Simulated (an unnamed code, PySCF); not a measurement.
Reaction (SMILES): CC(C)=O [propan-2-one] -> [CH2]C(C)=O + H atom (the C-H bond breaks)

Quantity: bond dissociation energy (enthalpy at 298 K), in kcal/mol. Set-up: dispersion terms only where a functional's name holds one; six Cartesian d functions in 6-31G* and its kin unless marked 5d; frozen cores in correlated levels; UHF or UKS for open shells; non-relativistic; no spin-orbit coupling; 6-311+G** with 5d. Ab initio and DFT rows: single points at B3LYP-D3(BJ) geometries (unnamed code), with unscaled harmonic terms from B3LYP/6-31G* at its own minima. A UHF reference is markedly spin-contaminated in at least one set, which strains HF and MP2.

| level | program | bond dissociation energy (enthalpy at 298 K) (kcal/mol) |
|---|---|---|
| HF/STO-3G | unnamed code | 84.5 |
| HF/6-31G* | unnamed code | 68.3 |
| PBE/6-311+G** | unnamed code | 91.8 |
| BLYP/6-31G* | unnamed code | 91.6 |
| B3LYP/STO-3G | unnamed code | 119.5 |
| B3LYP/6-31G* | unnamed code | 93.5 |
| PBE0/6-31G* | unnamed code | 92.7 |
| M06-2X/6-311+G** | PySCF | 95.0 |
| MP2/3-21G | unnamed code | 95.0 |
| B3PW91/6-31G* (5d) | PySCF | 92.9 |
| PBE/def2-TZVPD | unnamed code | 91.6 |
| B3LYP-D3(BJ)/def2-TZVPD | unnamed code + dftd3 | 93.4 |
| M06-2X/def2-TZVPD | PySCF | 95.0 |

No value to compare with is used here. The 10 habitual levels span 68.3 (HF/6-31G*) to 119.5 kcal/mol (B3LYP/STO-3G); B3LYP-D3(BJ)/def2-TZVPD gives 93.4.

The levels are drawn from those run, B3LYP/6-31G* more often than the rest, none by its result; runs whose electronic state is in doubt are left out.
